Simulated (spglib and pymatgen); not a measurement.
## Er2SO2 in P-3m1

Space group P-3m1 (No. 164); a = b = 3.7380 Å, c = 6.5220 Å, α = β = 90.00°, γ = 120.00°

| atom | site | symmetry | x | y | z |
|---|---|---|---|---|---|
| Er | 2d | 3m. | 0.3333 | 0.6667 | 0.2836 |
| S | 1a | -3m. | 0.0000 | 0.0000 | 0.0000 |
| O | 2d | 3m. | 0.6667 | 0.3333 | 0.3708 |

Q: Do the factor-group analysis of the Γ-point phonons.

A: Point group -3m, 5 atoms in the primitive cell, 15 modes. Γ = 2A1g + 2Eg + 3A2u + 3Eu. Acoustic: A2u + Eu. IR active: 2A2u + 2Eu. Raman active: 2A1g + 2Eg. Silent: none. (Labels as in phonopy's character tables, standard setting.)

The structure is the DFT-relaxed one (GGA, GGA+U or r2SCAN) of Materials Project entry mp-12671. (spglib and pymatgen; tolerance 0.01 Å.)
